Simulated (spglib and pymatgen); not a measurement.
```cif
data_As4K2Ru4
_chemical_formula_sum 'K2 As4 Ru4'
_space_group_name_H-M_alt 'I4/mmm'
_space_group_IT_number 139
_space_group_name_Hall '-I 4 2'
_cell_length_a 4.08499
_cell_length_b 4.08499
_cell_length_c 12.92019
_cell_angle_alpha 90.000
_cell_angle_beta 90.000
_cell_angle_gamma 90.000
loop_
_atom_site_label
_atom_site_type_symbol
_atom_site_symmetry_multiplicity
_atom_site_Wyckoff_symbol
_atom_site_fract_x
_atom_site_fract_y
_atom_site_fract_z
_atom_site_occupancy
K1 K 2 a 0.00000 0.00000 0.00000 1
As1 As 4 e 0.00000 0.00000 0.34943 1
Ru1 Ru 4 d 0.00000 0.50000 0.25000 1
```

Problem. Describe the stacking of atomic layers parallel to (110) and the surface mesh of an ideal cut.

Solution. Surface mesh 5.777 Å × 7.076 Å, angle 114.1°, area 37.32 Å². The stacking repeats (up to a lateral shift) every 2.889 Å. Layers (atoms within 0.1 Å grouped), per mesh:

```tsv
layer	height (Å)	atoms	gap to next (Å)
1	0.00	Ru2	1.44
2	1.44	As2 K	1.44
```

Structure: Materials Project mp-1206600, relaxed with DFT. (spglib and pymatgen; tolerance 0.01 Å.)
